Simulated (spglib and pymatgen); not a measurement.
Consider the following.

```cif
data_Dy6Mn23
_chemical_formula_sum 'Dy6 Mn23'
_space_group_name_H-M_alt 'P 1'
_space_group_IT_number 1
_cell_length_a 8.48041
_cell_length_b 8.48041
_cell_length_c 8.48041
_cell_angle_alpha 60.000
_cell_angle_beta 60.000
_cell_angle_gamma 60.000
loop_
_space_group_symop_operation_xyz
  'x, y, z'
loop_
_atom_site_label
_atom_site_type_symbol
_atom_site_fract_x
_atom_site_fract_y
_atom_site_fract_z
_atom_site_occupancy
Dy1 Dy 0.70380 0.70380 0.29620 1
Dy2 Dy 0.29620 0.29620 0.70380 1
Dy3 Dy 0.29620 0.70380 0.70380 1
Dy4 Dy 0.70380 0.29620 0.29620 1
Dy5 Dy 0.70380 0.29620 0.70380 1
Dy6 Dy 0.29620 0.70380 0.29620 1
Mn1 Mn 0.00000 0.00000 0.00000 1
Mn2 Mn 0.00000 0.00000 0.50000 1
Mn3 Mn 0.50000 0.50000 0.00000 1
Mn4 Mn 0.50000 0.00000 0.00000 1
Mn5 Mn 0.00000 0.50000 0.50000 1
Mn6 Mn 0.00000 0.50000 0.00000 1
Mn7 Mn 0.50000 0.00000 0.50000 1
Mn8 Mn 0.87814 0.87814 0.36558 1
Mn9 Mn 0.12186 0.12186 0.63442 1
Mn10 Mn 0.12186 0.63442 0.12186 1
Mn11 Mn 0.87814 0.36558 0.87814 1
Mn12 Mn 0.87814 0.87814 0.87814 1
Mn13 Mn 0.12186 0.12186 0.12186 1
Mn14 Mn 0.63442 0.12186 0.12186 1
Mn15 Mn 0.36558 0.87814 0.87814 1
Mn16 Mn 0.67761 0.67761 0.96717 1
Mn17 Mn 0.32239 0.32239 0.03283 1
Mn18 Mn 0.32239 0.03283 0.32239 1
Mn19 Mn 0.67761 0.96717 0.67761 1
Mn20 Mn 0.67761 0.67761 0.67761 1
Mn21 Mn 0.32239 0.32239 0.32239 1
Mn22 Mn 0.03283 0.32239 0.32239 1
Mn23 Mn 0.96717 0.67761 0.67761 1
```

Problem. Find the space group, the conventional cell and the occupied Wyckoff positions.

Solution. Cubic, point group m-3m, Pearson symbol cF116; the primitive cell holds 29 atoms. Sites, in one of the equivalent choices of origin:

Space group Fm-3m (No. 225); a = b = c = 11.993 Å, α = β = γ = 90.00°

```tsv
atom	site	symmetry	x	y	z
Dy	24e	4m.m	0.0000	0.0000	0.2962
Mn	4a	m-3m	0.0000	0.0000	0.0000
Mn	24d	m.mm	0.0000	0.2500	0.2500
Mn	32f	.3m	0.1219	0.1219	0.1219
Mn	32f	.3m	0.3224	0.3224	0.3224
```

Coordinates from mp-1192635 of the Materials Project (computed, not measured). Analysis: spglib and pymatgen, 0.01 Å.
